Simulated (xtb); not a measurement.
C₂H₅S (SMILES [CH2]CS), doublet, from a rough starting geometry; GFN2-xTB (xtb 6.7.1).

Input for xtb:
```
$ xtb mol.xyz --gfn 2 --uhf 1 --opt vtight --json

# file mol.xyz
8

C      1.34107341     0.24484046    -0.03625413
C     -0.26018872     0.47423047     0.04038599
S     -0.96791152    -1.23103198    -0.01931440
H     -2.26695231    -0.80284544     0.00035136
H     -0.56230236     0.96341791     0.90077704
H     -0.55712163     0.98372758    -0.88315463
H      1.66669477    -0.21982759     0.85758454
H      1.62601609    -0.26259697    -0.92645692
```

Output, abridged:

```
   ID    Z sym.   atoms
    1    6 C      1, 2
    2   16 S      3
    3    1 H      4-8

           -------------------------------------------------
          |                Calculation Setup                |
           -------------------------------------------------

           -------------------------------------------------
          |                 G F N 2 - x T B                 |
           -------------------------------------------------

          ...................................................
          :                      SETUP                      :
          :.................................................:
          :  # basis functions                  23          :
          :  # atomic orbitals                  22          :
          :  # shells                           12          :
          :  # electrons                        19          :
          :  max. iterations                   250          :
          :  Hamiltonian                  GFN2-xTB          :
          :  restarted?                      false          :
          :  GBSA solvation                  false          :
          :  PC potential                    false          :
          :  electronic temp.          300.0000000     K    :
          :  accuracy                    1.0000000          :
          :  -> integral cutoff          0.2500000E+02      :
          :  -> integral neglect         0.1000000E-07      :
          :  -> SCF convergence          0.1000000E-05 Eh   :
          :  -> wf. convergence          0.1000000E-03 e    :
          :  Broyden damping             0.4000000          :
          :  net charge                          0          :
          :  unpaired electrons                  1          :
          ...................................................

 iter      E             dE          RMSdq      gap      omega  full diag
   1    -10.0445294 -0.100445E+02  0.509E+00    3.59       0.0  T
   2    -10.0601015 -0.155720E-01  0.294E+00    3.87       1.0  T
   3    -10.0601516 -0.501194E-04  0.946E-01    3.88       1.0  T
   4    -10.0616705 -0.151888E-02  0.414E-01    3.71       1.0  T
   5    -10.0616500  0.204363E-04  0.151E-01    3.77       1.0  T
   6    -10.0617075 -0.574538E-04  0.391E-02    3.73       1.0  T
   7    -10.0617078 -0.331012E-06  0.637E-03    3.73       5.6  T
   8    -10.0617078 -0.124430E-07  0.276E-03    3.73      12.8  T
   9    -10.0617079 -0.707084E-08  0.589E-04    3.73      60.0  T
  10    -10.0617079 -0.137595E-09  0.176E-04    3.73     201.3  T

   *** convergence criteria satisfied after 10 iterations ***

         :::::::::::::::::::::::::::::::::::::::::::::::::::::
         ::                     SUMMARY                     ::
         :::::::::::::::::::::::::::::::::::::::::::::::::::::
         :: total energy              -9.957943691069 Eh    ::
         :: gradient norm              0.125207771259 Eh/a0 ::
         :: HOMO-LUMO gap              3.732728026243 eV    ::
         ::.................................................::
         :: SCC energy               -10.061707184167 Eh    ::
         :: -> isotropic ES            0.004711865433 Eh    ::
         :: -> anisotropic ES          0.000817719810 Eh    ::
         :: -> anisotropic XC          0.008970201782 Eh    ::
         :: -> dispersion             -0.003409274416 Eh    ::
         :: repulsion energy           0.103763493098 Eh    ::
         :: add. restraining           0.000000000000 Eh    ::
         :: total charge              -0.000000000000 e     ::
         :::::::::::::::::::::::::::::::::::::::::::::::::::::

      -----------------------------------------------------------
     |                   =====================                   |
     |                        A N C O P T                        |
     |                   =====================                   |
     |               Approximate Normal Coordinate               |
[...]
 * total energy  :    -9.9579437 Eh     change       -0.3019096E-10 Eh
 * total energy  :    -9.9737421 Eh     change       -0.1579837E-01 Eh
 * total energy  :    -9.9774511 Eh     change       -0.3709017E-02 Eh
 * total energy  :    -9.9791062 Eh     change       -0.1655097E-02 Eh
 * total energy  :    -9.9800138 Eh     change       -0.9075818E-03 Eh
 * total energy  :    -9.9805591 Eh     change       -0.5453438E-03 Eh
 * total energy  :    -9.9806574 Eh     change       -0.9828495E-04 Eh
 * total energy  :    -9.9806861 Eh     change       -0.2875793E-04 Eh
 * total energy  :    -9.9806825 Eh     change        0.3660735E-05 Eh
 * total energy  :    -9.9806905 Eh     change       -0.7982604E-05 Eh
 * total energy  :    -9.9806905 Eh     change       -0.7409344E-07 Eh
   *** GEOMETRY OPTIMIZATION CONVERGED AFTER 11 ITERATIONS ***
         :: total energy              -9.980690537124 Eh    ::
[...]
         5        2.0000           -0.5071876             -13.8013
         6        2.0000           -0.4852202             -13.2035
         7        2.0000           -0.4648333             -12.6488
         8        2.0000           -0.4609618             -12.5434
         9        2.0000           -0.3702686             -10.0755
        10        1.0000           -0.3428616              -9.3297 (HOMO)
        11                         -0.2130669              -5.7978 (LUMO)
        12                         -0.1257107              -3.4208
        13                         -0.0126966              -0.3455
        14                         -0.0053749              -0.1463
        15                          0.0099537               0.2709
        16                          0.0868427               2.3631
        17                          0.1348650               3.6699
        18                          0.1531109               4.1664
        19                          0.1973811               5.3710
        20                          0.3310849               9.0093
        21                          0.3636075               9.8943
        22                          0.4952282              13.4758
      -------------------------------------------------------------
                  HL-Gap            0.1297946 Eh            3.5319 eV
             Fermi-level           -0.3172647 Eh           -8.6332 eV

     #   Z          covCN         q      C6AA      α(0)
     1   6 C        2.852    -0.085    30.114     8.994
     2   6 C        3.766    -0.000    20.628     6.473
     3  16 S        1.878    -0.305   154.298    20.907
     4   1 H        0.923     0.161     1.321     1.798
     5   1 H        0.925     0.061     2.185     2.311
     6   1 H        0.925     0.062     2.178     2.308
     7   1 H        0.926     0.053     2.279     2.360
     8   1 H        0.926     0.053     2.277     2.360

 Mol. C6AA /au·bohr⁶  :        871.735519
 Mol. C8AA /au·bohr⁸  :      27347.000371
 Mol. α(0) /au        :         47.511650

Wiberg/Mayer (AO) data.
largest (>0.10) Wiberg bond orders for each atom

 ---------------------------------------------------------------------------
     #   Z sym  total        # sym  WBO       # sym  WBO       # sym  WBO
 ---------------------------------------------------------------------------
     1   6 C    3.445 --     2 C    1.268     7 H    0.982     8 H    0.982
                             3 S    0.191
     2   6 C    3.977 --     1 C    1.268     5 H    0.968     6 H    0.966
                             3 S    0.772
     3  16 S    1.949 --     4 H    0.969     2 C    0.772     1 C    0.191
     4   1 H    0.974 --     3 S    0.969
     5   1 H    0.996 --     2 C    0.968
     6   1 H    0.996 --     2 C    0.966
     7   1 H    0.997 --     1 C    0.982
     8   1 H    0.997 --     1 C    0.982
 ---------------------------------------------------------------------------

Topologies differ in total number of bonds
Writing topology from bond orders to xtbtopo.mol

molecular dipole:
                 x           y           z       tot (Debye)
 q only:        0.000       0.706      -0.030
   full:       -0.014       0.895      -0.039       2.278
molecular quadrupole (traceless):
                xx          xy          yy          xz          yz          zz
 q only:        2.797      -1.548      -2.841       0.136       0.105       0.043
  q+dip:        3.423      -3.366      -5.132       0.231       0.183       1.709
   full:        3.703      -2.882      -4.051       0.255       0.115       0.348

optimized geometry written to: xtbopt.xyz

           -------------------------------------------------
          | TOTAL ENERGY               -9.980690537124 Eh   |
          | GRADIENT NORM               0.000100010733 Eh/α |
          | HOMO-LUMO GAP               3.531891844338 eV   |
           -------------------------------------------------

normal termination of xtb
```
